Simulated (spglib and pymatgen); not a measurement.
**MnSe in F-43m**

Space group F-43m (No. 216); a = b = c = 5.9211 Å, α = β = γ = 90.00°

```csv
atom,site,symmetry,x,y,z
Mn,4a,-43m,0.0000,0.0000,0.0000
Se,4c,-43m,0.2500,0.2500,0.2500
```

Question: What layers does a cut along (001) meet, and what is the surface unit cell?

Answer: Surface mesh 4.187 Å × 4.187 Å, angle 90.0°, area 17.53 Å². The stacking repeats (up to a lateral shift) every 2.961 Å. Layers (atoms within 0.1 Å grouped), per mesh:

```
layer  height (Å)  atoms  gap to next (Å)
-----  ----------  -----  ---------------
1            0.00     Mn             1.48
2            1.48     Se             1.48
```

The structure is the DFT-relaxed one (GGA, GGA+U or r2SCAN) of Materials Project entry mp-2293. (spglib and pymatgen; tolerance 0.01 Å.)
